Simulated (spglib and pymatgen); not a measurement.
## TiMn$_{2}$ in P6₃/mmc

Space group P6₃/mmc (No. 194); a = b = 5.086 Å, c = 7.725 Å, α = β = 90.00°, γ = 120.00°

```tsv
atom	site	symmetry	x	y	z
Ti	4f	3m.	0.3333	0.6667	0.0607
Mn	6h	mm2	0.3414	0.1707	0.2500
Mn	2a	-3m.	0.0000	0.0000	0.0000
```

Expand the sites to the full conventional cell.

12 atoms, in fractional coordinates:

```tsv
atom	x	y	z
Ti	0.3333	0.6667	0.0607
Ti	0.3333	0.6667	0.4393
Ti	0.6667	0.3333	0.5607
Ti	0.6667	0.3333	0.9393
Mn	0.1707	0.3414	0.7500
Mn	0.1707	0.8293	0.7500
Mn	0.3414	0.1707	0.2500
Mn	0.6586	0.8293	0.7500
Mn	0.8293	0.1707	0.2500
Mn	0.8293	0.6586	0.2500
Mn	0.0000	0.0000	0.0000
Mn	0.0000	0.0000	0.5000
```

Structure: Materials Project mp-1949, relaxed with DFT. By spglib and pymatgen, symprec 0.01 Å.
